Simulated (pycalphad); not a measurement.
CALPHAD calculation (pycalphad, COST 507 light-alloy database (1999)), 1 atm. The data set is of 1999 and partly superseded. Amounts are mole fractions of atoms.

Question: Give the equilibrium state of Al-74.98Mg-1.566Li (wt.%) at 475 K.

Answer: HCP_A3, fraction 0.561, with 96.5 Mg, 0.17 Li wt.%; ALMG_GAMMA, fraction 0.336, with 56.1 Mg, no Li wt.%; ALLI, fraction 0.104, with 0.33 Mg, 19.8 Li wt.%.

Question: Give the equilibrium state of Al-74.98Mg-1.566Li (wt.%) at 725 K.

Answer: LIQUID, fraction 0.654, with 67.7 Mg, 1.9 Li wt.%; HCP_A3, fraction 0.346, with 88.7 Mg, 0.97 Li wt.%.

Database names, with the compositions (at.%) that they take in these runs: ALMG_GAMMA: Mg 59 Al 41; ALLI: Al 50 Li 48 Mg 0. HCP_A3 is hcp. An entry "none" or "no" means that the model of the phase leaves that element out.
